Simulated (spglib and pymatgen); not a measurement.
# Ho2ZnS4: one structure

```
CELL_PARAMETERS angstrom
     13.43599     0.00000     0.00000
      0.00000     7.82692     0.00000
      0.00000     0.00000     6.28667
ATOMIC_POSITIONS crystal
  Ho 0.00000 0.50000 0.00000
  Ho 0.50000 0.50000 0.50000
  Ho 0.50000 0.00000 0.50000
  Ho 0.00000 0.00000 0.00000
  Ho 0.76618 0.75000 0.49557
  Ho 0.23382 0.25000 0.50443
  Ho 0.73382 0.25000 0.99557
  Ho 0.26618 0.75000 0.00443
  Zn 0.59234 0.75000 0.91180
  Zn 0.40766 0.25000 0.08820
  Zn 0.90766 0.25000 0.41180
  Zn 0.09234 0.75000 0.58820
  S  0.66811 0.51372 0.74471
  S  0.33189 0.48628 0.25529
  S  0.83189 0.48628 0.24471
  S  0.16811 0.51372 0.75529
  S  0.16811 0.98628 0.75529
  S  0.83189 0.01372 0.24471
  S  0.33189 0.01372 0.25529
  S  0.66811 0.98628 0.74471
  S  0.59031 0.75000 0.27479
  S  0.40969 0.25000 0.72521
  S  0.90969 0.25000 0.77479
  S  0.09031 0.75000 0.22521
  S  0.43069 0.75000 0.75826
  S  0.56931 0.25000 0.24174
  S  0.06931 0.25000 0.25826
  S  0.93069 0.75000 0.74174
```

Task: Give it as an XYZ file.

Result: 
```xyz
28
Lattice="13.4360 0.0000 0.0000 0.0000 7.8269 0.0000 0.0000 0.0000 6.2867" Properties=species:S:1:pos:R:3 pbc="T T T"
Ho     0.0000     3.9135     0.0000
Ho     6.7180     3.9135     3.1433
Ho     6.7180     0.0000     3.1433
Ho     0.0000     0.0000     0.0000
Ho    10.2944     5.8702     3.1155
Ho     3.1416     1.9567     3.1712
Ho     9.8596     1.9567     6.2588
Ho     3.5764     5.8702     0.0278
Zn     7.9587     5.8702     5.7322
Zn     5.4773     1.9567     0.5545
Zn    12.1953     1.9567     2.5889
Zn     1.2407     5.8702     3.6978
S      8.9767     4.0208     4.6817
S      4.4593     3.8061     1.6049
S     11.1773     3.8061     1.5384
S      2.2587     4.0208     4.7483
S      2.2587     7.7195     4.7483
S     11.1773     0.1074     1.5384
S      4.4593     0.1074     1.6049
S      8.9767     7.7195     4.6817
S      7.9314     5.8702     1.7275
S      5.5046     1.9567     4.5592
S     12.2226     1.9567     4.8708
S      1.2134     5.8702     1.4158
S      5.7867     5.8702     4.7669
S      7.6492     1.9567     1.5197
S      0.9312     1.9567     1.6236
S     12.5047     5.8702     4.6631
```

Coordinates from mp-1193207 of the Materials Project (computed, not measured). By spglib and pymatgen, symprec 0.01 Å.
